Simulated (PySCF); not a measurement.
Gas-phase reaction: 3 F + CF → CF4

Energies from PySCF, thermal terms from the rigid-rotor harmonic-oscillator model, ideal gas at 1 bar. The comparison is the NASA 1993 polynomial table, which mixes measured and estimated data. After a fit of one offset per element over all species, the range-separated, M06-2X, PBE0/def2-QZVP and CCSD(T)/def2-TZVPP enthalpies, where run, lie to one side of the table for CF (-15 kJ/mol): a fault of the table's entry, another state or a shared error of the levels is possible; this was not checked at source. † marks an energy on the PBE0/def2-TZVP geometry and frequencies; other levels use their own. MP2 freezes the core. Open shells (unrestricted): F (multiplicity 2, electronic degeneracy 6), CF (multiplicity 2, electronic degeneracy 4); the rest are closed-shell singlets. Spin-orbit splitting is ignored; it lowers the true energy and changes the entropy of F, CF. B3LYP is the form with VWN-RPA correlation. MP2 isn't extrapolated to the basis-set limit; its ΔH°(298 K) is -1456.2 kJ in def2-SVP and -1479.9 kJ in def2-TZVPP. The harmonic model lacks anharmonicity and excited electronic states, which grow with temperature; levels with a mode under 35 cm⁻¹ are left out. The table's entry may be an old estimate for CF (not checked at source).

```csv
level,"ΔH°(298 K), kJ",minus table,"ΔG°(1600 K), kJ"
table,-1426.5,-,-719.3
B3LYP/def2-TZVP†,-1378.2,48.3,-667.9
BLYP/def2-TZVP†,-1389.9,36.6,-679.6
MP2/def2-SVP†,-1456.2,-29.7,-745.8
PBE/def2-SVP,-1552.4,-125.9,-845.3
PBE0/def2-QZVP†,-1416.2,10.3,-705.9
PBE0/def2-SVP†,-1473.0,-46.5,-762.7
LDA/def2-TZVP†,-1782.2,-355.7,-1071.9
```
